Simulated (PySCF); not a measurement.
Gas-phase reaction: 2 SbF3 ⇌ 2 Sb + 3 F2

Computed with PySCF and rigid-rotor harmonic-oscillator thermochemistry at 1 bar. † marks an energy on the PBE0/def2-TZVP geometry and frequencies; other levels use their own. CCSD(T) freezes the core. Open shells (unrestricted): Sb (multiplicity 4); the rest are closed-shell singlets. B3LYP is the form with VWN-RPA correlation. Sb: scalar-relativistic def2 core potential, no spin-orbit coupling. CCSD(T) isn't extrapolated to the basis-set limit; its ΔH°(298 K) is 1892.9 kJ in def2-SVP and 2107.7 kJ in def2-TZVPP. The harmonic model lacks anharmonicity and excited electronic states, which grow with temperature; levels with a mode under 35 cm⁻¹ are left out.

ΔH° and ΔS° at 298 K: B3LYP/def2-TZVP† 2184 kJ, 361 J/K; CCSD(T)/def2-SVP† 1893 kJ, 361 J/K; HF/def2-TZVP† 1996 kJ, 361 J/K; M06-2X/def2-TZVP† 2152 kJ, 361 J/K; PBE/def2-SVP 2007 kJ, 355 J/K; PBE/def2-TZVP† 2146 kJ, 361 J/K.

With the heat capacities included, give log10 K (1 bar) at 500, 800, 1200, 1600, 2000 K from B3LYP/def2-TZVP†, CCSD(T)/def2-SVP†, HF/def2-TZVP†, M06-2X/def2-TZVP†, PBE/def2-SVP, PBE/def2-TZVP†.


```csv
T (K),B3LYP/def2-TZVP†,CCSD(T)/def2-SVP†,HF/def2-TZVP†,M06-2X/def2-TZVP†,PBE/def2-SVP,PBE/def2-TZVP†
500,-209.4,-179.0,-189.8,-206.0,-191.2,-205.4
800,-123.9,-104.9,-111.7,-121.8,-112.7,-121.4
1200,-76.6,-63.9,-68.4,-75.2,-69.2,-74.9
1600,-53.0,-43.5,-46.8,-51.9,-47.5,-51.7
2000,-38.8,-31.2,-33.9,-38.0,-34.5,-37.8
```
